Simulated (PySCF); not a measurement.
Gas-phase reaction: BrF + HBr ⇌ Br₂ + HF

Computed with PySCF (xtb for GFN2) and rigid-rotor harmonic-oscillator thermochemistry at 1 bar. † marks an energy on the PBE0/def2-TZVP geometry and frequencies; other levels use their own. CCSD(T) freezes the core. All species are closed-shell singlets. Br: all electrons, no relativistic terms. CCSD(T) isn't extrapolated to the basis-set limit; its ΔH°(298 K) is -130.1 kJ in def2-SVP and -139.7 kJ in def2-TZVPP. The harmonic model lacks anharmonicity and excited electronic states, which grow with temperature; levels with a mode under 35 cm⁻¹ are left out.

ΔH° and ΔS° at 298 K: CCSD(T)/def2-TZVPP† -140 kJ, -9 J/K; GFN2-xTB -100 kJ, -8 J/K; M06-2X/def2-TZVP† -148 kJ, -9 J/K; PBE/def2-TZVP† -129 kJ, -9 J/K; PBE0/def2-SVP† -129 kJ, -9 J/K.

Problem. With the heat capacities included, give log10 K (1 bar) at 800, 1200, 1400, 1600, 2000 K from CCSD(T)/def2-TZVPP†, GFN2-xTB, M06-2X/def2-TZVP†, PBE/def2-TZVP†, PBE0/def2-SVP†.

Solution. 
| T (K) | CCSD(T)/def2-TZVPP† | GFN2-xTB | M06-2X/def2-TZVP† | PBE/def2-TZVP† | PBE0/def2-SVP† |
|---|---|---|---|---|---|
| 800 | 8.7 | 6.1 | 9.2 | 8.0 | 8.0 |
| 1200 | 5.7 | 3.9 | 6.0 | 5.2 | 5.2 |
| 1400 | 4.8 | 3.3 | 5.1 | 4.4 | 4.4 |
| 1600 | 4.2 | 2.8 | 4.4 | 3.8 | 3.8 |
| 2000 | 3.2 | 2.2 | 3.4 | 3.0 | 3.0 |
